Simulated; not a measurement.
Output of an unnamed-code run (abridged):

```
WARN dft: RAYON_NUM_THREADS=1 ignored (pool sized by the plan → 1); use --threads N
Pseudopotentials: kind: paw
Pseudopotential: In, paw, valence charge 13
Pseudopotential: As, paw, valence charge 15
Crystal: 2 atoms, lattice volume = 55.137 Å³
Basis set: ecut = 420 eV, 1067 PW (Γ)
Bands: 18, of which v1, the nominal top of the filled ones, is band 14 counted from 1 (13 counted from 0)
Symmetry: 6 space group operations
Space group: R3m (ITA 160), of the structure as read, at distance tolerance 3.8e-5 Å
k-points: 44 of 343 (time reversal used)
PAW frozen core: In, regenerated for the run's functional, and the local potential with it
PAW frozen core: As, regenerated for the run's functional, and the local potential with it
Initial density: superposition of atomic densities (chi_scale 0.1, normalization cell, long waves kept (reshape's long-wave potential 0.00 eV rms))
Initial wavefunctions: pseudopotential atomic-orbital guess
Eigensolver: davidson
Functional: x = slater, c = lda
SCF iter   1: F=—  HF=-10231.410323 eV  |F-HF|=—  |Δ(HF+E_count)|=         —  Δρ=2.78e-2  dr2=3.81e-1  ethr=3.10e-3  ⟨swp⟩=6.0  Hψ=3987  notcnv=0
all-band conjugate gradients solve this SCF's bands
preconditioner: auto → none
SCF iter   2: F=—  HF=-10231.301627 eV  |F-HF|=—  |Δ(HF+E_count)|=   1.09e-1  Δρ=1.24e-2  dr2=6.37e-2  ethr=1.36e-3  ⟨swp⟩=2.0  Hψ=1319  notcnv=0
SCF iter   3: F=—  HF=-10231.286833 eV  |F-HF|=—  |Δ(HF+E_count)|=   1.48e-2  Δρ=2.54e-3  dr2=8.00e-3  ethr=2.27e-4  ⟨swp⟩=2.9  Hψ=1501  notcnv=0
SCF iter   4: F=—  HF=-10231.283392 eV  |F-HF|=—  |Δ(HF+E_count)|=   3.44e-3  Δρ=6.69e-4  dr2=1.18e-4  ethr=2.86e-5  ⟨swp⟩=2.0  Hψ=1584  notcnv=0
SCF iter   5: F=—  HF=-10231.283415 eV  |F-HF|=—  |Δ(HF+E_count)|=   2.31e-5  Δρ=1.79e-4  dr2=5.97e-6  ethr=4.22e-7  ⟨swp⟩=3.0  Hψ=1409  notcnv=0
SCF iter   6: F=—  HF=-10231.283420 eV  |F-HF|=—  |Δ(HF+E_count)|=   4.36e-6  Δρ=1.32e-5  dr2=4.24e-8  ethr=3.57e-10  ⟨swp⟩=3.8  Hψ=3582  notcnv=0
SCF iter   7: F=-10231.283420 eV  HF=-10231.283420 eV  |F-HF|=2.16e-8  |Δ(HF+E_count)|=   2.04e-8  Δρ=5.52e-6  dr2=1.54e-8  ethr=1.52e-10  ⟨swp⟩=4.9  Hψ=3511  notcnv=0
SCF 1 converged in 7 iterations: F = -10231.283420 eV  dr2 = 1.54e-8
SCF converged after 7 iterations
Free energy (F): -10231.283420 eV
Harris-Foulkes:  -10231.283420 eV  (|F-HF|=2.16e-8)
Internal energy: -10231.282857 eV  (E = F + TS)
E sigma→0 (E₀):  -10231.283138 eV
Entropy (-TS):   -0.000563 eV (-0.282 meV/atom)
Fermi energy:    7.463769 eV
--- Per-component energies (eV) ---
  E_band       = -326.356096
  E_kinetic    = 318.403296
  E_local      = -3483.338765  (includes V_loc(G=0)·N_el)
  E_nonlocal   = -59.469520
  E_hartree    = 1729.978159
  E_xc         = -212.285754
  E_vxc        = -164.616968  (∫ρ·V_xc dr)
  E_paw        = -6001.848066  (= ΣΔE_a)
  E_vpaw       = -397.283320  (= ΣTr[D̂ρ^β])
  E_aug_tail   = 0.000077  (compensation charges beyond the density's cutoff)
  E_ewald      = -2525.082049
  E_core_change = 2.359764  (= ΣΔE_core)
  E_smearing   = -0.000563  (= −TS)
  E_closure    = 0.000000  (closes the sum)
  Σ components = -10231.283420   (vs F -10231.283420, Δ=0.00e0)
--- Forces (eV/Å), atoms counted from 1 ---
  atom   1  In    -0.23470543    -0.23470543    -0.23470543
  atom   2  As     0.23470941     0.23470941     0.23470941
  max |Σ_I F_I| component: 3.98e-6 eV/Å
--- Stress (GPa, compression-positive) ---
       -0.380753       0.694488       0.694488
        0.694488      -0.380753       0.694488
        0.694488       0.694488      -0.380753
  P = ⅓ Tr σ = -0.3808 GPa (-3.808 kbar)
  The stress holds the Pulay correction. Without it, at fixed plane waves, as pw.x and ABINIT print it: P = -0.4036 GPa
--- Band table (eV; the first three rows and the last of 44) ---
  k-point 0: bands = ["-27.7669", "-27.7611", "-27.7611", "-27.7530", "-27.7530", "-6.9750", "-6.9506", "-6.9506", "-6.8279", "-6.8279", "-4.5559", "6.9682", "7.2784", "7.4544", "7.4544", "11.1878", "11.1878", "11.3273"]
  k-point 1: bands = ["-27.7669", "-27.7610", "-27.7610", "-27.7530", "-27.7529", "-6.9879", "-6.9574", "-6.9439", "-6.8282", "-6.8277", "-4.3451", "5.1737", "7.0540", "7.2170", "8.4289", "11.4242", "11.5100", "11.6909"]
  k-point 2: bands = ["-27.7668", "-27.7610", "-27.7610", "-27.7529", "-27.7528", "-7.0420", "-6.9442", "-6.9314", "-6.8267", "-6.8243", "-3.7899", "3.1782", "6.6188", "6.7975", "8.3983", "11.8785", "12.1349", "12.8610"]
  k-point 43: bands = ["-27.7670", "-27.7608", "-27.7607", "-27.7530", "-27.7529", "-7.1056", "-6.9126", "-6.9053", "-6.8278", "-6.8235", "-2.9247", "1.5000", "5.2392", "6.1911", "9.3876", "11.6726", "12.6043", "14.3651"]
```

The structure:

```xyz
2
Lattice="0.0000 3.0209 3.0209 3.0209 0.0000 3.0209 3.0209 3.0209 0.0000" Properties=species:S:1:pos:R:3 pbc="T T T"
In     0.0289     0.0289     0.0289
As     1.5105     1.5105     1.5105
```

Task: What input produced this log?

Result: Other spellings and defaults could give the same log, and not every line can be read from it. The input that was run (DFT, LDA (PW92), plane waves, PAW files made with PBE):

Input for the unnamed code:
```yaml
crystal:
  lattice:
    - [0.000000, 3.020910, 3.020910]
    - [3.020910, 0.000000, 3.020910]
    - [3.020910, 3.020910, 0.000000]
  atoms:
    - { symbol: In, position: [0.004778, 0.004778, 0.004778] }
    - { symbol: As, position: [0.250000, 0.250000, 0.250000] }
basis:
  ecutwfc: 420.0 eV
kpoints:
  mp_grid: { grid: [7, 7, 7] }
hamiltonian:
  xc: lda
  pseudopotentials: { paw: { folder: ./paw }, kind: paw }
scf:
  occupations: { method: fermi_dirac, width: 0.05 eV }
output:
  forces: true
  eigenvalues: true
  stress: true
```

The starting cell has typed, rounded lattice constants, without a prior relaxation at this level. Its lattice was rescaled by up to half a per cent. One atom was moved a little off its site on purpose. The unnamed code's pressure includes its estimate of the finite-basis (Pulay) stress. The run gives no clean gap (levels at the Fermi energy touch, overlap or are partly filled at this smearing), which alone does not show that the compound is a metal.

The unnamed code is a quantum-chemistry and plane-wave program.
